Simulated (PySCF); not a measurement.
Gas-phase reaction: BF ⇌ B + F

Method: PySCF energies plus ideal-gas RRHO corrections (1 bar). Table values come from the NASA 1993 polynomials. † marks an energy on the PBE0/def2-TZVP geometry and frequencies; other levels use their own. MP2 and CCSD(T) freeze the core. 6-31G* has spherical d functions here. Open shells (unrestricted): B (multiplicity 2), F (multiplicity 2); the rest are closed-shell singlets. Spin-orbit splitting is ignored; it lowers the true energy and changes the entropy of B, F. B3LYP is the form with VWN-RPA correlation. MP2 isn't extrapolated to the basis-set limit. CCSD(T) isn't extrapolated to the basis-set limit. The table's entry may be an old estimate for BF (not checked at source).

| level | ΔH°(298 K), kJ |
|---|---|
| table | 755.3 |
| B3LYP/6-31G* | … |
| CCSD(T)/def2-SVP† | … |
| CCSD(T)/def2-TZVPP† | … |
| MP2/def2-SVP† | 758.8 |
| PBE/def2-SVP | 790.5 |
| LDA/def2-TZVP† | … |
| ωB97X-V/def2-TZVP† | 750.8 |

Task: Complete the blanks.

Result: 
- B3LYP/6-31G*, ΔH°(298 K), kJ: 750.9
- CCSD(T)/def2-SVP†, ΔH°(298 K), kJ: 725.4
- CCSD(T)/def2-TZVPP†, ΔH°(298 K), kJ: 737.4
- LDA/def2-TZVP†, ΔH°(298 K), kJ: 875.4
